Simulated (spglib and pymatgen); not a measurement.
# CdAu$_{3}$ in P6₃/mmc

Space group P6₃/mmc (No. 194); a = 5.8422 Å, b = 5.8422 Å, c = 4.8926 Å, α = 90.00°, β = 90.00°, γ = 120.00°

```tsv
atom	site	symmetry	x	y	z
Cd	2d	-6m2	0.6667	0.3333	0.2500
Au	6h	mm2	0.1663	0.3326	0.2500
```

All Au atoms are moved by 0.15 Å along [001], the rest is kept.

**Question.** Which space group has the crystal after this change?

**Answer.** Hexagonal, point group 6mm (order 12, from 24), Pearson symbol hP8. (No energy is implied.) Sites in one of the equivalent settings:

Space group P6₃mc (No. 186); a = b = 5.842 Å, c = 4.893 Å, α = β = 90.00°, γ = 120.00°

```
atom  site  symmetry       x       y       z
----  ----  --------  ------  ------  ------
Cd      2b       3m.  0.6667  0.3333  0.2500
Au      6c       .m.  0.1663  0.3326  0.2807
```

Structure: Materials Project mp-865144, relaxed with DFT. Analysis: spglib and pymatgen, 0.01 Å.
